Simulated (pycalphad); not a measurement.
An equivalent pycalphad script:

```python
from pycalphad import Database, equilibrium, calculate, variables as v
import numpy as np
db = Database('COST507.tdb')
comps = ['TI', 'TA', 'VA']
phases = ['BCC_A2', 'HCP_A3', 'LIQUID']
eq = equilibrium(db, comps, phases, {v.X('TA'): 0.0034, v.T: np.arange(2850, 499, -40), v.P: 101325, v.N: 1}, output=['HM', 'SM'])
```

Computed with pycalphad from the COST 507 light-alloy database (1999), at 1 atm. The database dates from 1999; later assessments differ in places, in temperatures and in the compounds included. Phase fractions are per mole of atoms. Diffusion is slow at the low end, where real alloys seldom reach equilibrium.

Results at three of the temperatures:

```
T = 2690.00 K, P = 101325 Pa, N = 1 mol of atoms
G = -200143 J/mol, H = 104666 J/mol, S = 113.31 J/(mol K)  (SER reference)
chemical potentials (J/mol): Ti -199733, Ta -320098
phase             fraction      x(Ti)      x(Ta)
LIQUID              1.0000     0.9966     0.0034
```

```
T = 1810.00 K, P = 101325 Pa, N = 1 mol of atoms
G = -108902 J/mol, H = 51015 J/mol, S = 88.35 J/(mol K)  (SER reference)
chemical potentials (J/mol): Ti -108615, Ta -192980
phase             fraction      x(Ti)      x(Ta)
BCC_A2              1.0000     0.9966     0.0034
```

```
T = 810.00 K, P = 101325 Pa, N = 1 mol of atoms
G = -33079 J/mol, H = 14641 J/mol, S = 58.91 J/(mol K)  (SER reference)
chemical potentials (J/mol): Ti -32997, Ta -57196
phase             fraction      x(Ti)      x(Ta)
HCP_A3              1.0000     0.9966     0.0034
```

Changes of the phase set, refined by bisection:

```
T (°C)  phases above  phases below
------  ------------  ------------
1672.3        liquid  bcc + liquid
1670.6  bcc + liquid           bcc
876.4            bcc     bcc + hcp
868.1      bcc + hcp           hcp
```

BCC_A2 is bcc; HCP_A3 is hcp.
